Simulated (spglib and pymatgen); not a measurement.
Space group Pmn2₁ (No. 31); a = 8.0508 Å, b = 7.3156 Å, c = 6.8957 Å, α = β = γ = 90.00°

```tsv
atom	site	symmetry	x	y	z
Mn	2a	m..	0.0000	0.3563	0.5024
Si	2a	m..	0.5000	0.3361	0.4998
Ag	4b	1	0.2514	0.1734	0.0200
Se	2a	m..	0.0000	0.3740	0.8717
Se	4b	1	0.2643	0.1772	0.4020
Se	2a	m..	0.0000	0.6600	0.3347
```

Question: Do the factor-group analysis of the Γ-point phonons.

Answer: Point group mm2, 16 atoms in the primitive cell, 48 modes. Γ = 14A1 + 10A2 + 10B1 + 14B2. Acoustic: A1 + B1 + B2. IR active: 13A1 + 9B1 + 13B2. Raman active: 13A1 + 10A2 + 9B1 + 13B2. Silent: none. (Labels as in phonopy's character tables, standard setting.)

The structure is the DFT-relaxed one (GGA, GGA+U or r2SCAN) of Materials Project entry mp-1210646. Analysis: spglib and pymatgen, 0.01 Å.
